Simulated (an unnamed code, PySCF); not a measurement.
Dissociation curve of BrF, singlet.

Levels of theory: NEVPT4(SD) = FIC NEVPT4(SD) on CASSCF(14,8)/cc-pVTZ, cores with 3d frozen run with the unnamed code; UKS-M06-2X/6-31G* = unrestricted M06-2X/6-31G*, spherical d in PySCF; NEVPT2 = SC NEVPT2 on CASSCF(14,8)/cc-pVTZ, cores with 3d frozen (unnamed code); MRCISD+Q = unnamed code with FIC MRCISD+Q on CASSCF(14,8)/cc-pVTZ, cores with 3d frozen.

Energies relative to the lowest point of each curve near equilibrium, in kJ/mol:

```tsv
R / Å	NEVPT4(SD)	UKS-M06-2X/6-31G*	NEVPT2
1.62	36.4	39.2	35.5
1.71	4.5	4.5	4.0
1.75	0.0	0.0	0.0
1.84	4.4	7.0	6.2
1.86	7.4	11.0	9.7
2.05	55.9	75.5	64.0
2.38	150.0	171.6	166.6
2.60	189.9	191.2	209.7
3.13	226.1	212.7	247.6
3.55	231.6	216.5	252.7
3.87	232.7	218.6	253.6
4.68	233.0	220.8	253.7
```

Q: Estimate the MRCISD+Q values at these points.

A: 1.62: 35.0; 1.71: 4.2; 1.75: 0.0; 1.84: 5.0; 1.86: 8.1; 2.05: 56.7; 2.38: 148.9; 2.60: 187.6; 3.13: 222.5; 3.55: 227.8; 3.87: 228.8; 4.68: 229.2 (kJ/mol).

The unrestricted determinant behind UKS-M06-2X/6-31G* is spin-contaminated at 2.16 to 7.01 Å (<S²> up to 1.0, against 0.00 for a pure singlet).
